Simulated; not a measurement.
## EuGa2: electronic free energy of the static lattice less the lowest against volume, fitted and tested on a withheld row

System: EuGa2, 1 Eu and 2 Ga in the cell, space group P6/mmm. From the study “EuGa2: exchange against strain, a fit and a prediction”.

Method: PBEsol with U = 6 eV on Eu f; plane-wave spin-polarised DFT, collinear, default PAW files, exchange couplings from one run's states. Settings shared by all rows: cutoff 420 eV, 10×10×10 k-mesh, Fermi-Dirac occupations, smearing width 0.1 eV, search for lower states off, 10×10×10 mesh for the sums, bands up to c66, PAW set soft 2, starting moments 7 0 0 μB. The run is spin-polarised, with a total moment of 7.26 μB a cell. The program's warnings: filled band counts differ across k points and stability check not made.

Each row is one run; the cell is scaled evenly and the fractional positions agree within 0.0002.

Results; the value marked ? is withheld (times on 4 threads of Arm Neoverse V1, shared host):

```csv
volume (Å³/atom),electronic free energy of the static lattice less the lowest (meV/atom),time
21.794,29.86,5.1 min
23.185,0.00,4.8 min
24.634,?,5.4 min
26.141,26.95,6.1 min
27.709,74.02,6.1 min
```

Choose a law, fit it, and give the withheld electronic free energy of the static lattice less the lowest (volume = 24.634 Å³/atom).

**Law.** Energy against volume follows the Birch–Murnaghan form, which is a polynomial in the Eulerian strain: second order (which fixes B′ at 4), a parabola in t = (V/24.634)^(−2/3) − 1. In symbols, E = c0 + c1 t + c2 t², with electronic free energy of the static lattice less the lowest in meV/atom.

**Fit.** Least squares on 4 rows gives c0 = 0.78515, c1 = -354.642 and c2 = 8179.09.

```csv
volume (Å³/atom),t,computed,fit,computed − fit
21.794,0.085089,29.86,29.827,0.033
23.185,0.041243,0.00,0.071,-0.071
26.141,-0.038812,26.95,26.870,0.080
27.709,-0.075424,74.02,74.062,-0.042
```

The slope vanishes at t = 0.02168, so the minimum lies at V = 24.634 × (1 + t)^(−3/2) = 23.85 Å³/atom. There B = V d²E/dV² = (4/9)(1 + t)² (d²E/dt²) / V = 51 GPa.

Shape and fractional positions are held, so this modulus can lie above that of a cell free to relax.

**Prediction.** At volume = 24.634 Å³/atom, t = 0, so the law predicts 0.785 meV/atom. The computed value is 0.62 meV/atom, 0.165 below the prediction. The row lies between fitted rows, so this is an interpolation.

[Logs and program files are shortened in this print: banners, set-up blocks, solver, clock and traceback lines can be left out without a mark of their own.]

[Logs are printed without paths, hosts, clocks, repeated set-up lines and the standing remarks that a program may print on its own settings, such as how far it seeks lower states.]

[Hosts, paths, dates, database ids (printed as entryN), source tags and the programs' standing remarks are cut or masked in the printed files.]

[Where a cell is said to come from a database of computed structures, the database is the Materials Project.]
